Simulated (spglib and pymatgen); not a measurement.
**Zr$_{2}$Si$_{4}$Ru$_{3}$ structure problem**

The cell below is in an arbitrary setting: basis, origin, orientation and order of atoms are not standard.

```cif
data_Ru12Si16Zr8
_chemical_formula_sum 'Ru12 Si16 Zr8'
_space_group_name_H-M_alt 'P 1'
_space_group_IT_number 1
_cell_length_a 15.10087
_cell_length_b 10.94237
_cell_length_c 9.85873
_cell_angle_alpha 79.380
_cell_angle_beta 46.357
_cell_angle_gamma 40.692
loop_
_space_group_symop_operation_xyz
  'x, y, z'
loop_
_atom_site_label
_atom_site_type_symbol
_atom_site_fract_x
_atom_site_fract_y
_atom_site_fract_z
_atom_site_occupancy
Ru1 Ru 0.89669 0.57028 0.15324 1
Ru2 Ru 0.64909 0.44928 0.27424 1
Ru3 Ru 0.54359 0.40408 0.82064 1
Ru4 Ru 0.06079 0.69228 0.93104 1
Ru5 Ru 0.17629 0.79068 0.37364 1
Ru6 Ru 0.28179 0.83588 0.82724 1
Ru7 Ru 0.50099 0.11668 0.10804 1
Ru8 Ru 0.24019 0.01288 0.25164 1
Ru9 Ru 0.76459 0.54768 0.71684 1
Ru10 Ru 0.58519 0.22708 0.39624 1
Ru11 Ru 0.92869 0.66968 0.49464 1
Ru12 Ru 0.32439 0.12328 0.53984 1
Si1 Si 0.80049 0.83618 0.36114 1
Si2 Si 0.66579 0.97198 0.19194 1
Si3 Si 0.83839 0.25938 0.67354 1
Si4 Si 0.02489 0.40378 0.28674 1
Si5 Si 0.32739 0.27038 0.68454 1
Si6 Si 0.38579 0.75198 0.97194 1
Si7 Si 0.55389 0.58278 0.10774 1
Si8 Si 0.98699 0.98058 0.97434 1
Si9 Si 0.03289 0.24978 0.95374 1
Si10 Si 0.15959 0.26798 0.45594 1
Si11 Si 0.54269 0.73998 0.44394 1
Si12 Si 0.43959 0.48798 0.67594 1
Si13 Si 0.28269 0.49998 0.20394 1
Si14 Si 0.27149 0.65718 0.54014 1
Si15 Si 0.79249 0.99018 0.69414 1
Si16 Si 0.49799 0.96958 0.96334 1
Zr1 Zr 0.37279 0.29708 0.89364 1
Zr2 Zr 0.85949 0.32168 0.37584 1
Zr3 Zr 0.71229 0.67188 0.02564 1
Zr4 Zr 0.11959 0.05028 0.64684 1
Zr5 Zr 0.96589 0.91828 0.27204 1
Zr6 Zr 0.45259 0.94288 0.75424 1
Zr7 Zr 0.11309 0.56808 0.62224 1
Zr8 Zr 0.70579 0.18968 0.00104 1
```

**Question.** What is the symmetry of this crystal? Give space group, standard cell and sites.

**Answer.** Monoclinic, point group 2/m, Pearson symbol mS72; the primitive cell holds 36 atoms. Sites, in one of the equivalent choices of origin:

Space group C2/c (No. 15); a = 18.977 Å, b = 5.353 Å, c = 13.310 Å, α = γ = 90.00°, β = 127.75°

```json
[
 {"atom": "Zr", "site": "8f", "symmetry": "1", "x": "0.3335", "y": "0.3734", "z": "0.1372"},
 {"atom": "Zr", "site": "8f", "symmetry": "1", "x": "0.0736", "y": "0.3732", "z": "0.1485"},
 {"atom": "Si", "site": "8f", "symmetry": "1", "x": "0.1131", "y": "0.1400", "z": "0.6051"},
 {"atom": "Si", "site": "8f", "symmetry": "1", "x": "0.2645", "y": "0.1233", "z": "0.6040"},
 {"atom": "Si", "site": "8f", "symmetry": "1", "x": "0.1702", "y": "0.2555", "z": "0.0651"},
 {"atom": "Si", "site": "4e", "symmetry": "2", "x": "0.0000", "y": "0.6202", "z": "0.2500"},
 {"atom": "Si", "site": "4e", "symmetry": "2", "x": "0.0000", "y": "0.1300", "z": "0.2500"},
 {"atom": "Ru", "site": "8f", "symmetry": "1", "x": "0.4787", "y": "0.3904", "z": "0.0850"},
 {"atom": "Ru", "site": "8f", "symmetry": "1", "x": "0.2622", "y": "0.0897", "z": "0.2796"},
 {"atom": "Ru", "site": "8f", "symmetry": "1", "x": "0.1238", "y": "0.3602", "z": "0.4343"}
]
```

Coordinates from mp-510274 of the Materials Project (computed, not measured). Worked out with spglib and pymatgen to 0.01 Å.
